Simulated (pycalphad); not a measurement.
An equivalent pycalphad script:

```python
from pycalphad import Database, equilibrium, calculate, variables as v
import numpy as np
db = Database('COST507.tdb')
comps = ['Y', 'CU', 'VA']
phases = ['BCC_A2', 'CU2Y_H', 'CU2Y_R', 'CU4Y', 'CU6Y', 'CU7Y2', 'CUY', 'FCC_A1', 'HCP_A3', 'LIQUID']
eq = equilibrium(db, comps, phases, {v.X('CU'): 0.0282, v.T: np.arange(1950, 499, -75), v.P: 101325, v.N: 1}, output=['HM', 'SM'])
```

CALPHAD calculation (pycalphad, COST 507 light-alloy database (1999)), 1 atm. The data set is of 1999 and partly superseded. Phase fractions are per mole of atoms. Diffusion is slow at the low end, where real alloys seldom reach equilibrium.

Results at three of the temperatures:

```
T = 1950.00 K, P = 101325 Pa, N = 1 mol of atoms
G = -148712 J/mol, H = 69057 J/mol, S = 111.68 J/(mol K)  (SER reference)
chemical potentials (J/mol): Y -147262, Cu -198694
phase             fraction       x(Y)      x(Cu)
LIQUID              1.0000     0.9718     0.0282
```

```
T = 975.00 K, P = 101325 Pa, N = 1 mol of atoms
G = -57392 J/mol, H = 18228 J/mol, S = 77.56 J/(mol K)  (SER reference)
chemical potentials (J/mol): Y -56582, Cu -85301
phase             fraction       x(Y)      x(Cu)
HCP_A3              0.9436     1.0000   4.02e-07
CUY                 0.0564     0.5000     0.5000
```

```
T = 525.00 K, P = 101325 Pa, N = 1 mol of atoms
G = -26245 J/mol, H = 4908 J/mol, S = 59.34 J/(mol K)  (SER reference)
chemical potentials (J/mol): Y -25219, Cu -61621
phase             fraction       x(Y)      x(Cu)
HCP_A3              0.9436     1.0000   3.36e-09
CUY                 0.0564     0.5000     0.5000
```

Changes of the phase set, refined by bisection:

```tsv
T (K)	phases above	phases below
1743.8	LIQUID	HCP_A3 + LIQUID
1070.0	HCP_A3 + LIQUID	CUY + HCP_A3
```

Database names, with the compositions (at.%) that they take in these runs: CUY: Y 50 Cu 50. HCP_A3 is hcp.
